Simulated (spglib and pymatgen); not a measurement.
Space group I-42m (No. 121); a = b = 6.572 Å, c = 7.720 Å, α = β = γ = 90.00°

```json
[
 {"atom": "Li", "site": "4d", "symmetry": "-4..", "x": "0.0000", "y": "0.5000", "z": "0.2500"},
 {"atom": "Eu", "site": "2b", "symmetry": "-42m", "x": "0.0000", "y": "0.0000", "z": "0.5000"},
 {"atom": "Ge", "site": "2a", "symmetry": "-42m", "x": "0.0000", "y": "0.0000", "z": "0.0000"},
 {"atom": "S", "site": "8i", "symmetry": "..m", "x": "0.3014", "y": "0.3014", "z": "0.3345"}
]
```

List the strongest reflections for Mo Kα radiation (λ = 0.71073 Å).

Simulated powder pattern, Mo Kα, λ = 0.71073 Å (kinematic, ideal powder, no thermal factors, no anomalous dispersion; the 30 strongest lines at most, above 1 %, up to 2θ = 45°):

```tsv
2θ (°)	I/Imax (%)	hkl
8.14	12	(101)
8.77	100	(110)
10.56	13	(002)
12.42	14	(200)
13.75	84	(112)
14.87	28	(211)
16.33	60	(202)
17.06	11	(103)
17.59	35	(220)
19.41	9.0	(301)
19.69	17	(310)
20.57	15	(222)
22.40	48	(312)
23.00	18	(114)
24.66	23	(204)
24.98	9.6	(400)
26.52	9.8	(330)
27.19	8.1	(402)
27.64	9.6	(323)
27.70	7.7	(224)
27.99	8.2	(420)
28.62	6.9	(332)
29.11	19	(314)
29.99	17	(422)
32.01	7.9	(510)
33.80	9.7	(512)
35.39	12	(424)
36.81	6.7	(226)
38.35	11	(532)
42.83	6.7	(534)
```

Structure: Materials Project mp-629443, relaxed with DFT. (spglib and pymatgen; tolerance 0.01 Å.)
